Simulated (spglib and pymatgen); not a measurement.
Space group P-3m1 (No. 164); a = b = 4.213 Å, c = 11.988 Å, α = β = 90.00°, γ = 120.00°

| atom | site | symmetry | x | y | z |
|---|---|---|---|---|---|
| Pr | 2c | 3m. | 0.0000 | 0.0000 | 0.1674 |
| Si | 2d | 3m. | 0.3333 | 0.6667 | 0.0059 |
| I | 2d | 3m. | 0.6667 | 0.3333 | 0.3469 |

Question: Generate every atomic position in the conventional cell.

Answer: 6 atoms, in fractional coordinates:

| atom | x | y | z |
|---|---|---|---|
| Pr | 0.0000 | 0.0000 | 0.1674 |
| Pr | 0.0000 | 0.0000 | 0.8326 |
| Si | 0.3333 | 0.6667 | 0.0059 |
| Si | 0.6667 | 0.3333 | 0.9941 |
| I | 0.3333 | 0.6667 | 0.6531 |
| I | 0.6667 | 0.3333 | 0.3469 |

The structure is the DFT-relaxed one (GGA, GGA+U or r2SCAN) of Materials Project entry mp-1206235. (spglib and pymatgen; tolerance 0.01 Å.)
